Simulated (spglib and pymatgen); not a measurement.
```cif
data_Ge6Pt2Sr2
_chemical_formula_sum 'Sr2 Ge6 Pt2'
_space_group_name_H-M_alt 'I4mm'
_space_group_IT_number 107
_space_group_name_Hall 'I 4 -2'
_cell_length_a 4.51319
_cell_length_b 4.51319
_cell_length_c 10.12162
_cell_angle_alpha 90.000
_cell_angle_beta 90.000
_cell_angle_gamma 90.000
loop_
_atom_site_label
_atom_site_type_symbol
_atom_site_symmetry_multiplicity
_atom_site_Wyckoff_symbol
_atom_site_fract_x
_atom_site_fract_y
_atom_site_fract_z
_atom_site_occupancy
Sr1 Sr 2 a 0.00000 0.00000 0.00049 1
Ge1 Ge 4 b 0.00000 0.50000 0.25566 1
Ge2 Ge 2 a 0.00000 0.00000 0.40158 1
Pt1 Pt 2 a 0.00000 0.00000 0.64660 1
```

Compute the powder pattern for Ag Kα radiation (λ = 0.560885 Å).

Simulated powder pattern, Ag Kα, λ = 0.560885 Å (kinematic, ideal powder, no thermal factors, no anomalous dispersion; the 30 strongest lines at most, above 1 %, up to 2θ = 30°):

| 2θ (°) | I/Imax (%) | hkl |
|---|---|---|
| 6.35 | 24 | (002) |
| 7.80 | 66 | (101) |
| 10.08 | 38 | (110) |
| 11.91 | 100 | (103) |
| 11.93 | 72 | (112) |
| 14.28 | 96 | (200) |
| 15.64 | 11 | (202) |
| 16.26 | 58 | (114) |
| 16.29 | 22 | (211) |
| 17.47 | 32 | (105) |
| 18.64 | 61 | (213) |
| 19.17 | 5.3 | (204) |
| 20.25 | 37 | (220) |
| 21.24 | 5.0 | (222) |
| 21.68 | 24 | (116) |
| 21.73 | 5.0 | (301) |
| 22.63 | 30 | (215) |
| 22.66 | 9.1 | (310) |
| 23.55 | 15 | (303) |
| 23.56 | 22 | (312) |
| 25.61 | 6.9 | (008) |
| 26.08 | 29 | (314) |
| 26.09 | 5.9 | (321) |
| 26.86 | 8.9 | (305) |
| 27.59 | 5.2 | (118) |
| 27.65 | 19 | (323) |
| 28.78 | 12 | (400) |
| 29.44 | 18 | (208) |
| 29.78 | 5.6 | (109) |
| 29.83 | 18 | (316) |

Coordinates from mp-1068239 of the Materials Project (computed, not measured). Analysis: spglib and pymatgen, 0.01 Å.
